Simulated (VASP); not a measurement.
**Ni2N: structure and properties in VASP**

Aim: relax Ni2N, then compute properties on the relaxed cell. The steps: full relaxation (PBEsol + D3(BJ) + U), second relaxation, density, ELF and potential (PBEsol + D3(BJ) + U), band structure (PBEsol + D3(BJ) + U), total and projected DOS (PBEsol + D3(BJ) + U), band structure (r2SCAN + U), elastic constants (PBEsol + D3(BJ) + U), zone-centre phonons (PBEsol + D3(BJ) + U) and a single point (PBEsol + D3(BJ) + U), changed input. The cell is invented: other elements were put on sites of a known structure type. It may not be a known or stable phase.

Main program and level: VASP 6.6.1; PBEsol with D3(BJ), DFT+U (Ni d 4.5 eV), spin-polarised from an antiferromagnetic start; plane waves and PAW (Ni, N), in the first sound run; inputs show where later runs differ.

Report form: the programs' logs are mostly left out.

### Step 1. The structure

Before any relaxation, the start is as follows. Symmetry: P-3m1, No. 164, trigonal system. The conventional cell has a = 2.773 Å, b = 2.773 Å, c = 4.719 Å, α = 90.00°, β = 90.00°, γ = 120.00°. Ni has 3 N at 1.97 Å nearest. Nearest to N lie 6 Ni at 1.97 Å. Farther neighbours and most contacts between anions are not listed.

As a file:

```xyz
3
Lattice="2.7726 0.0000 0.0000 -1.3863 2.4011 0.0000 0.0000 0.0000 4.7186" Properties=species:S:1:pos:R:3 pbc="T T T"
Ni    1.3863    0.8004    3.5789
Ni    0.0000    1.6008    1.1398
N     0.0000    0.0000    0.0000
```

### Step 2. Full relaxation (PBEsol + D3(BJ) + U)

The start need not lie at this functional's minimum. ISIF = 3 frees volume, shape and positions, and EDIFFG sets the threshold on forces and stress at which the search stops. PBEsol restores the gradient expansion of exchange and is tuned for the cells of solids. A dispersion term adds the long-range attraction that semilocal functionals lack. D3 with Becke-Johnson damping keeps a finite attraction at short range. A Hubbard U penalises fractional filling of the localised shell, which semilocal functionals favour.

INCAR reads:

```
SYSTEM = Ni2N
PREC = Accurate
ENCUT = 520
EDIFF = 1E-06
NELM = 100
ISMEAR = 0
SIGMA = 0.05
LREAL = .FALSE.
ALGO = Normal
GGA = PS
IVDW = 12
ISPIN = 2
MAGMOM = 1 -1 0
LDAU = .TRUE.
LDAUTYPE = 2
LDAUL = 2 -1
LDAUU = 4.5 0
LDAUJ = 0 0
LDAUPRINT = 1
LASPH = .TRUE.
LMAXMIX = 4
LORBIT = 11
LWAVE = .FALSE.
LCHARG = .FALSE.
IBRION = 2
NSW = 60
ISIF = 3
EDIFFG = -0.01
```

POSCAR reads:

```
Ni2N
1.0
    2.7725984200      0.0000000000      0.0000000000
   -1.3862992100      2.4011406700      0.0000000000
    0.0000000000      0.0000000000      4.7186280800
Ni N
2 1
Direct
    0.6666666700      0.3333333300      0.7584548000
    0.3333333300      0.6666666700      0.2415452000
    0.0000000000      0.0000000000      0.0000000000
```

KPOINTS reads:

```
Automatic mesh
0
Gamma
8 8 4
0 0 0
```

PAW data sets: Ni and N (PBE family, release 64).

Command:

```sh
> mpirun -np 1 vasp_std
```

Elapsed: 8.6 min, on 1 MPI rank of AMD EPYC 7R43, shared host; peak memory 0.16 GiB.

The magnetic state follows from one typed start and may not be the lowest. The k-mesh is coarse for a metal. The PAW data sets were made with PBE, which is usual practice but a small mismatch for other functionals. After so large a change of volume the plane waves of the start cell no longer fit, so the final stress carries a basis-set error. The run keeps the 12 symmetry operations of its start, so it cannot find a distortion of lower symmetry.

The steps of the relaxation:

```
step  energy less that of the first step (eV)  largest force (eV/Å)  pressure (GPa)  volume (Å³)
   1                                   0.0000                0.6318          -19.83        31.41
   2                                  -0.3437                1.8404           12.04        25.85
   3                                  -0.3853                1.0810            0.70        27.06
   4                                  -0.5320                0.7059            0.74        26.23
   5                                  -0.5956                0.0494            3.78        25.20
   6                                  -0.5958                0.0756            3.54        25.24
   7                                  -0.5950                0.2375           -3.70        26.06
   8                                  -0.6004                0.0784           -0.05        25.63
   9                                  -0.6013                0.0014           -0.07        25.67
  10                                  -0.6014                0.0319           -0.13        25.69
  11                                  -0.6015                0.0188           -0.04        25.67
  12                                  -0.6016                0.0015            0.05        25.64
```

```
     cell as run  before  after   change
           a (Å)   2.773  2.744   -1.0 %
           b (Å)   2.773  2.744   -1.0 %
           c (Å)   4.719  3.933  -16.7 %
volume (Å³/atom)   10.47   8.55  -18.4 %
```

The atoms that moved most (Å, as changes of fractional coordinates times the final cell):

```
atom     dx     dy      dz  length
 Ni2  0.000  0.000   0.067   0.067
 Ni1  0.000  0.000  -0.067   0.067
```

Final coordinates:

```cif
data_structure
_symmetry_space_group_name_H-M 'P 1'
_symmetry_Int_Tables_number 1
_cell_length_a 2.7439
_cell_length_b 2.7439
_cell_length_c 3.9326
_cell_angle_alpha 90.000
_cell_angle_beta 90.000
_cell_angle_gamma 120.000
_cell_volume 25.64
loop_
_atom_site_label
_atom_site_type_symbol
_atom_site_fract_x
_atom_site_fract_y
_atom_site_fract_z
_atom_site_occupancy
Ni1 Ni 0.66667 0.33333 0.74150 1
Ni2 Ni 0.33333 0.66667 0.25850 1
N3 N 0.00000 0.00000 0.00000 1
```

This step gave:

```
electrons                       : 25
bands                           : 16
irreducible k-points            : 35
symmetry operations             : 12
free energy (TOTEN)             : -16.15 eV
energy at zero smearing         : -16.14 eV
Fermi energy                    : 9.978 eV
pressure                        : 0.04885 GPa
metallic                        : yes
SCF cycles over all ionic steps : 118
```

Spin moment in the PAW sphere by atom:

```
atom  spin moment in the PAW sphere (μB)
 Ni1                               0.520
 Ni2                              -0.520
  N3                               0.000
```

It ends with a largest force of 0.002 eV/Å and a pressure of 0.05 GPa.

### Step 3. Second relaxation

The basis stayed that of the start cell while the cell moved. A rerun from the cell reached resets it; the error of the finite cutoff stays. The mesh changes with the cell too.

INCAR is that of step 2.

POSCAR reads:

```
Ni2N
1.0
    2.7438694030      0.0000000000      0.0000000000
   -1.3719347015      2.3762606113      0.0000000000
    0.0000000000      0.0000000000      3.9325609011
Ni N
2 1
Direct
    0.6666666700      0.3333333300      0.7414962230
    0.3333333300      0.6666666700      0.2585037770
    0.0000000000      0.0000000000      0.0000000000
```

KPOINTS reads:

```
Automatic mesh
0
Gamma
8 8 5
0 0 0
```

Command:

```sh
> mpirun -np 1 vasp_std
```

It took 2.2 min on 1 MPI rank; peak memory 0.13 GiB.

The steps of the relaxation:

```
step  energy less that of the first step (eV)  largest force (eV/Å)  pressure (GPa)  volume (Å³)
   1                                   0.0000                0.0541            0.41        25.64
   2                                  -0.0003                0.0187           -0.07        25.72
   3                                  -0.0003                0.0119           -0.20        25.74
   4                                  -0.0003                0.0151           -0.12        25.73
   5                                  -0.0003                0.0131           -0.07        25.73
   6                                  -0.0003                0.0047            0.15        25.72
   7                                  -0.0003                0.0004            0.04        25.72
```

```
conventional cell, symmetrised  before  after  change
                         a (Å)   2.744  2.746  +0.1 %
                         b (Å)   2.744  2.746  +0.1 %
                         c (Å)   3.933  3.938  +0.1 %
              volume (Å³/atom)    8.55   8.57  +0.3 %
```

Final coordinates:

```xyz
3
Lattice="2.7464 0.0000 0.0000 -1.3732 2.3785 0.0000 0.0000 0.0000 3.9377" Properties=species:S:1:pos:R:3 pbc="T T T"
Ni    1.3732    0.7928    2.9232
Ni    0.0000    1.5857    1.0145
N     0.0000    0.0000    0.0000
```

This step gave:

* irreducible k-points: 40
* free energy (TOTEN): -16.14 eV
* Fermi energy: 9.929 eV
* pressure: 0.04396 GPa
* SCF cycles over all ionic steps: 46

It ends with forces under 0.001 eV/Å and a pressure of 0.04 GPa.

### Step 4. Density, ELF and potential (PBEsol + D3(BJ) + U)

The relaxed cell gets a fresh self-consistent run, on a basis set for its own volume, to fix the density and to check the remaining stress.

INCAR: that of step 3 with these lines changed.

```diff
@@ -23,6 +23,5 @@
 LWAVE = .FALSE.
-LCHARG = .FALSE.
-IBRION = 2
-NSW = 60
-ISIF = 3
-EDIFFG = -0.01
+LCHARG = .TRUE.
+ISIF = 2
+LELF = .TRUE.
+LVHAR = .TRUE.
```

POSCAR reads:

```
Ni2N
1.0
    2.7464493590      0.0000000000      0.0000000000
   -1.3732246795      2.3784949187      0.0000000000
    0.0000000000      0.0000000000      3.9377165014
Ni N
2 1
Direct
    0.6666666700      0.3333333300      0.7423674599
    0.3333333300      0.6666666700      0.2576325401
    0.0000000000      0.0000000000      0.0000000000
```

KPOINTS is that of step 3.

Command:

```sh
> mpirun -np 1 vasp_std
```

Wall time 50 s (1 MPI rank); peak memory 0.13 GiB.

With spin, VASP writes an ELF for each channel.

This step gave:

- SCF cycles: 17
- pressure: 0.04666 GPa

Valence electrons inside each PAW sphere by angular momentum. Sphere charges, by row:

```
atom  s (e)  p (e)  d (e)  tot (e)
 Ni1  0.473  0.643  8.648    9.764
 Ni2  0.473  0.643  8.648    9.764
  N3  1.247  2.443      0    3.689
```

Spin density in the ac plane at fractional y = 0.000, with atoms of N within 0.2 Å of it.

Values in e/Å³, 20 rows by 14 columns:
```
 0.051  0.033  0.003 -0.009 -0.009 -0.005 -0.003 -0.002 -0.003 -0.005 -0.009 -0.009  0.003  0.033
 0.052  0.033  0.002 -0.013 -0.012 -0.007 -0.004 -0.004 -0.004 -0.006 -0.012 -0.013  0.002  0.033
 0.027  0.017 -0.001 -0.010 -0.008 -0.002 -0.002 -0.004 -0.002 -0.003 -0.007 -0.010 -0.001  0.017
 0.011  0.007 -0.001 -0.005 -0.001  0.005  0.007  0.004  0.007  0.005 -0.001 -0.005 -0.001  0.007
 0.005  0.003 -0.001 -0.002  0.003  0.015  0.031  0.039  0.032  0.015  0.002 -0.002 -0.001  0.003
 0.002  0.001  0.000 -0.001  0.004  0.021  0.055  0.077  0.055  0.021  0.004 -0.001  0.000  0.001
 0.001  0.001  0.000  0.000  0.005  0.020  0.047  0.064  0.047  0.020  0.005  0.000  0.000  0.001
 0.001  0.000  0.000  0.000  0.004  0.014  0.028  0.036  0.028  0.014  0.004  0.000  0.000  0.000
 0.000  0.000  0.000  0.000  0.002  0.006  0.012  0.015  0.012  0.006  0.002  0.000  0.000  0.000
 0.000  0.000  0.000  0.000  0.000  0.000  0.000  0.000  0.000  0.000  0.000  0.000  0.000  0.000
 0.000  0.000  0.000  0.000 -0.002 -0.006 -0.012 -0.015 -0.012 -0.006 -0.002  0.000  0.000  0.000
-0.001  0.000  0.000  0.000 -0.004 -0.014 -0.028 -0.036 -0.028 -0.014 -0.004  0.000  0.000  0.000
-0.001 -0.001  0.000  0.000 -0.005 -0.020 -0.047 -0.064 -0.047 -0.020 -0.005  0.000  0.000 -0.001
-0.002 -0.001  0.000  0.001 -0.004 -0.021 -0.055 -0.077 -0.055 -0.021 -0.004  0.001  0.000 -0.001
-0.005 -0.003  0.001  0.002 -0.002 -0.015 -0.032 -0.039 -0.031 -0.015 -0.003  0.002  0.001 -0.003
-0.011 -0.007  0.001  0.005  0.001 -0.005 -0.007 -0.004 -0.007 -0.005  0.001  0.005  0.001 -0.007
-0.027 -0.017  0.001  0.010  0.007  0.003  0.002  0.004  0.002  0.002  0.008  0.010  0.001 -0.017
-0.052 -0.033 -0.002  0.013  0.012  0.006  0.004  0.004  0.004  0.007  0.012  0.013 -0.002 -0.033
-0.051 -0.033 -0.003  0.009  0.009  0.005  0.003  0.002  0.003  0.005  0.009  0.009 -0.003 -0.033
 0.000  0.000  0.000  0.000  0.000  0.000  0.000  0.000  0.000  0.000  0.000  0.000  0.000  0.000
```
Columns run along a (2.7 Å), rows up along c (3.9 Å). Atoms in or near the plane, at fractional coordinates: N at (0.00, 0.00).

ELF of up spins in the ac plane at fractional y = 0.000, with atoms of N within 0.2 Å of it. It is the smooth field of the valence electrons, not physical close to the nuclei.

Values, 20 rows by 14 columns:
```
0.28 0.46 0.72 0.79 0.65 0.34 0.17 0.14 0.17 0.34 0.65 0.79 0.72 0.46
0.66 0.72 0.79 0.76 0.52 0.25 0.17 0.16 0.17 0.25 0.52 0.76 0.79 0.72
0.79 0.79 0.77 0.60 0.34 0.21 0.20 0.21 0.20 0.21 0.34 0.60 0.77 0.79
0.71 0.68 0.57 0.36 0.23 0.20 0.21 0.22 0.21 0.20 0.23 0.36 0.57 0.68
0.46 0.43 0.32 0.21 0.19 0.19 0.19 0.19 0.19 0.19 0.19 0.21 0.31 0.43
0.24 0.23 0.19 0.16 0.18 0.19 0.16 0.15 0.16 0.19 0.18 0.16 0.19 0.23
0.15 0.15 0.15 0.15 0.18 0.19 0.16 0.15 0.16 0.18 0.18 0.15 0.15 0.15
0.12 0.13 0.15 0.16 0.18 0.19 0.19 0.18 0.19 0.19 0.18 0.16 0.15 0.13
0.12 0.13 0.16 0.19 0.21 0.22 0.22 0.23 0.22 0.22 0.21 0.19 0.16 0.13
0.13 0.14 0.17 0.21 0.23 0.24 0.25 0.25 0.25 0.24 0.23 0.21 0.17 0.14
0.12 0.13 0.16 0.19 0.21 0.22 0.22 0.23 0.22 0.22 0.21 0.19 0.16 0.13
0.12 0.13 0.15 0.16 0.18 0.19 0.19 0.18 0.19 0.19 0.18 0.16 0.15 0.13
0.15 0.15 0.15 0.15 0.18 0.18 0.16 0.15 0.16 0.19 0.18 0.15 0.15 0.15
0.24 0.23 0.19 0.16 0.18 0.19 0.16 0.15 0.16 0.19 0.18 0.16 0.19 0.23
0.46 0.43 0.31 0.21 0.19 0.19 0.19 0.19 0.19 0.19 0.19 0.21 0.32 0.43
0.71 0.68 0.57 0.36 0.23 0.20 0.21 0.22 0.21 0.20 0.23 0.36 0.57 0.68
0.79 0.79 0.77 0.60 0.34 0.21 0.20 0.21 0.20 0.21 0.34 0.60 0.77 0.79
0.66 0.72 0.79 0.76 0.52 0.25 0.17 0.16 0.17 0.25 0.52 0.76 0.79 0.72
0.28 0.46 0.72 0.79 0.65 0.34 0.17 0.14 0.17 0.34 0.65 0.79 0.72 0.46
0.06 0.28 0.66 0.79 0.69 0.39 0.18 0.14 0.18 0.39 0.69 0.79 0.66 0.28
```
Columns run along a (2.7 Å), rows up along c (3.9 Å). Atoms in or near the plane, at fractional coordinates: N at (0.00, 0.00).

Valence density in the ac plane at fractional y = 0.000, with atoms of N within 0.2 Å of it. It is the smooth field of the valence electrons, not physical close to the nuclei.

Ten even steps from '0' (0.1 e/Å³) to '9' (3.6 e/Å³):
```
99731100011379
77521100011257
43211111111123
11111111111111
00000112110000
00000011100000
00000001000000
00000000000000
00000000000000
00000000000000
00000000000000
00000000000000
00000001000000
00000011100000
00000112110000
11111111111111
43211111111123
77521100011257
99731100011379
99842100012489
```
Columns run along a (2.7 Å), rows up along c (3.9 Å). Atoms in or near the plane, at fractional coordinates: N at (0.00, 0.00).

In this run the pressure is 0.05 GPa, small enough to go on.

### Step 5. Band structure (PBEsol + D3(BJ) + U)

Levels along the symmetry lines show where the bands peak and cross; KPOINTS_OPT computes them in the converged potential.

INCAR: that of step 4 with these lines changed.

```diff
@@ -12,3 +12,3 @@
 ISPIN = 2
-MAGMOM = 1 -1 0
+MAGMOM = 0.539 -0.539 0
 LDAU = .TRUE.
@@ -23,5 +23,2 @@
 LWAVE = .FALSE.
-LCHARG = .TRUE.
-ISIF = 2
-LELF = .TRUE.
-LVHAR = .TRUE.
+LCHARG = .FALSE.
```

POSCAR is that of step 4.

KPOINTS is that of step 4.

KPOINTS_OPT reads:

```
Line mode
16
Line-mode
Reciprocal
  0.00000000   0.00000000   0.00000000 GAMMA
  0.50000000   0.00000000   0.00000000 M

  0.50000000   0.00000000   0.00000000 M
  0.33333333   0.33333333   0.00000000 K

  0.33333333   0.33333333   0.00000000 K
  0.00000000   0.00000000   0.00000000 GAMMA

  0.00000000   0.00000000   0.00000000 GAMMA
  0.00000000   0.00000000   0.50000000 A

  0.00000000   0.00000000   0.50000000 A
  0.50000000   0.00000000   0.50000000 L

  0.50000000   0.00000000   0.50000000 L
  0.33333333   0.33333333   0.50000000 H

  0.33333333   0.33333333   0.50000000 H
  0.00000000   0.00000000   0.50000000 A

  0.50000000   0.00000000   0.50000000 L
  0.50000000   0.00000000   0.00000000 M

  0.33333333   0.33333333   0.00000000 K
  0.33333333   0.33333333   0.50000000 H
```

Command:

```sh
> mpirun -np 1 vasp_std
```

The job ended after 93 s (1 MPI rank; peak memory 0.15 GiB).

This step gave:

| Property | Result |
| --- | --- |
| SCF cycles | 16 |
| pressure | 0.05129 GPa |

Both spin channels agree. The electronic bands at the labelled points (eV, zero at the Fermi level; # counts the bands kept):

```
          point     #9    #10    #11    #12   #13
              Γ  -2.93  -2.39  -2.39  -0.65  2.67
0.47 of the way  -2.57  -1.86  -0.66   0.10  1.38
              M  -1.48  -1.42  -1.32  -0.22  0.80
0.53 of the way  -1.87  -1.48  -1.32  -0.36  1.02
              K  -1.90  -1.53  -1.18  -1.09  1.46
0.47 of the way  -2.23  -1.90  -0.21   0.44  1.19
              Γ  -2.93  -2.39  -2.39  -0.65  2.67
0.47 of the way  -2.75  -2.05  -2.05   0.58  2.43
              A  -2.43  -1.76  -1.76   2.04  2.09
0.47 of the way  -2.35  -1.97  -1.94   0.75  2.11
              L  -2.16  -1.75  -1.50  -0.91  2.00
0.53 of the way  -1.99  -1.83  -1.13  -0.36  1.13
              H  -2.36  -1.27  -0.78  -0.40  0.88
0.47 of the way  -2.41  -1.98  -1.81   0.68  1.33
              A  -2.43  -1.76  -1.76   2.04  2.09
      jump to L  -2.16  -1.75  -1.50  -0.91  2.00
0.47 of the way  -1.73  -1.69  -1.44  -0.61  1.53
              M  -1.48  -1.42  -1.32  -0.22  0.80
      jump to K  -1.90  -1.53  -1.18  -1.09  1.46
0.47 of the way  -2.05  -1.45  -1.02  -0.76  1.21
              H  -2.36  -1.27  -0.78  -0.40  0.88
```

Of the projections kept (Ni, N), the largest for each band there; the rest of the weight can lie on other orbitals:

```
point       #9      #10      #11      #12      #13
    Γ  Ni 0.99  Ni 0.93  Ni 0.93  Ni 0.72  Ni 0.62
    M  Ni 0.92  Ni 0.92  Ni 0.96  Ni 0.77  Ni 0.75
    K  Ni 0.96  Ni 0.89  Ni 0.94  Ni 0.91  Ni 0.81
    Γ  Ni 0.99  Ni 0.93  Ni 0.93  Ni 0.72  Ni 0.62
    A  Ni 1.00  Ni 0.96  Ni 0.96   N 0.54  Ni 0.56
    L  Ni 0.95  Ni 0.96  Ni 0.96  Ni 0.83  Ni 0.73
```

There is no gap at this level.

Of the bands kept, 1 crosses the Fermi level on this path.

### Step 6. Total and projected DOS (PBEsol + D3(BJ) + U)

A density of states needs more k-points than a total energy; ISMEAR = -5 takes tetrahedra, and LORBIT projects the states on the PAW spheres. The mesh is finer than in the run before.

INCAR: that of step 5 with these lines changed.

```diff
@@ -5,3 +5,3 @@
 NELM = 100
-ISMEAR = 0
+ISMEAR = -5
 SIGMA = 0.05
@@ -24 +24,2 @@
 LCHARG = .FALSE.
+NEDOS = 2001
```

POSCAR is that of step 5.

KPOINTS reads:

```
Automatic mesh
0
Gamma
12 12 7
0 0 0
```

Command:

```sh
> mpirun -np 1 vasp_std
```

Elapsed: 1.8 min, on 1 MPI rank; peak memory 0.18 GiB.

With tetrahedra the forces and stress of a metal are not exact derivatives of the energy.

This step gave:

```yaml
irreducible_k_points: 112
free_energy_toten: -16.13 eV
fermi_energy: 9.942 eV
pressure: -0.2036 GPa
dos_at_the_fermi_level: 1.365 states/eV/cell
```

The density of states has structure finer than the step of the table below, so its rows give means over 0.5 eV, whole bins alone (the curve runs from -12.0 to 5.09 eV). Peaks (eV: height): total -6.20: 5.53, -4.39: 4.71, -3.87: 5.46, -3.24: 7.65, -2.48: 11.0, -2.07: 9.76, -1.80: 6.94; Ni d -6.20: 2.90, -4.39: 4.04, -3.87: 4.72, -3.24: 6.19, -2.48: 10.1, -2.07: 9.11, -1.80: 6.30; N p -8.15: 0.717, -6.51: 1.21, -6.20: 1.75, -2.48: 0.325, 0.93: 0.573.

States under -12.0 eV and over 5.1 eV are left out; both spin channels agree and are summed. The density of states by energy, zero at the Fermi level; means over each step; values in states/eV/cell:

```
energy (eV)   total    Ni d     N p
       -9.5       0       0       0
       -9.0  0.0724  0.0143  0.0200
       -8.5    1.45   0.373   0.429
       -8.0    1.94   0.590   0.562
       -7.5   0.674   0.241   0.191
       -7.0    2.06   0.826   0.622
       -6.5    3.04    1.41   0.943
       -6.0    2.75    1.52   0.855
       -5.5  0.0161  0.0140  2.3e-4
       -5.0   0.881   0.768  0.0151
       -4.5    3.02    2.59  0.0393
       -4.0    3.82    3.22  0.0599
       -3.5    3.88    3.28  0.0603
       -3.0    3.88    3.39  0.0515
       -2.5    5.38    5.06   0.107
       -2.0    6.08    5.61   0.213
       -1.5    3.06    2.59   0.181
       -1.0    1.62    1.18   0.161
       -0.5    1.50   0.973   0.230
        0.0    1.51   0.926   0.269
        0.5   0.795   0.452   0.169
        1.0    2.00    1.33   0.349
        1.5    1.50   0.906   0.347
        2.0    1.31   0.725   0.351
        2.5   0.756   0.379   0.197
        3.0   0.441   0.183  0.0815
        3.5   0.689   0.270  0.0959
        4.0   0.885   0.336   0.115
        4.5   0.579   0.204  0.0530
```

The finer mesh and the other smearing move the Fermi level by +0.01 eV from the 8×8×5 run, a small shift, which tests the Fermi level alone. Of the states within 0.3 eV of the Fermi level, the largest shares in the PAW spheres are Ni d 61 % and N p 18 %. The rest lies in smaller channels or between the spheres.

[end of part 1 of 2]

[Lines on the potential files, build, host, timing and source positions are cut from VASP's logs without a mark.]

[Logs are printed without paths, hosts, clocks, repeated set-up lines and the standing remarks that a program may print on its own settings, such as how far it seeks lower states.]

[Hosts, paths, dates, database ids (printed as entryN), source tags and the programs' standing remarks are cut or masked in the printed files.]

[A measured line is paired with the nearest computed mode of its activity, which favours agreement.]

[In band tables of VASP the shares of atoms and orbitals are scaled to a sum of 1 inside the atoms' spheres.]
